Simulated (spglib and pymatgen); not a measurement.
Consider the following.

```
Ca3InP3
1.0
   12.06461     0.00000     0.00000
    0.00000     4.15225     0.00000
    0.00000     0.00000    13.52466
Ca In P
12 4 12
Direct
  0.34611   0.75000   0.50462
  0.65389   0.25000   0.49538
  0.15389   0.25000   0.00462
  0.84611   0.75000   0.99538
  0.26897   0.75000   0.78905
  0.73103   0.25000   0.21095
  0.23103   0.25000   0.28905
  0.76897   0.75000   0.71095
  0.93470   0.25000   0.39794
  0.06530   0.75000   0.60206
  0.56530   0.75000   0.89794
  0.43470   0.25000   0.10206
  0.94833   0.25000   0.80024
  0.05167   0.75000   0.19976
  0.55167   0.75000   0.30024
  0.44833   0.25000   0.69976
  0.45004   0.25000   0.36696
  0.54996   0.75000   0.63304
  0.04996   0.75000   0.86696
  0.95004   0.25000   0.13304
  0.74646   0.25000   0.87162
  0.25354   0.75000   0.12838
  0.75354   0.75000   0.37162
  0.24646   0.25000   0.62838
  0.89589   0.25000   0.61359
  0.10411   0.75000   0.38641
  0.60411   0.75000   0.11359
  0.39589   0.25000   0.88641
```

**Question.** Find the space group, the conventional cell and the occupied Wyckoff positions.

**Answer.** Orthorhombic, point group mmm, Pearson symbol oP28; the primitive cell holds 28 atoms. Sites, in one of the equivalent choices of origin:

Space group Pnma (No. 62); a = 12.065 Å, b = 4.152 Å, c = 13.525 Å, α = β = γ = 90.00°

```csv
atom,site,symmetry,x,y,z
Ca,4c,.m.,0.1539,0.2500,0.0046
Ca,4c,.m.,0.2310,0.2500,0.2891
Ca,4c,.m.,0.4347,0.2500,0.1021
In,4c,.m.,0.0517,0.7500,0.1998
P,4c,.m.,0.4500,0.2500,0.3670
P,4c,.m.,0.2465,0.2500,0.6284
P,4c,.m.,0.1041,0.7500,0.3864
```

Coordinates from mp-614572 of the Materials Project (computed, not measured). Analysis: spglib and pymatgen, 0.01 Å.
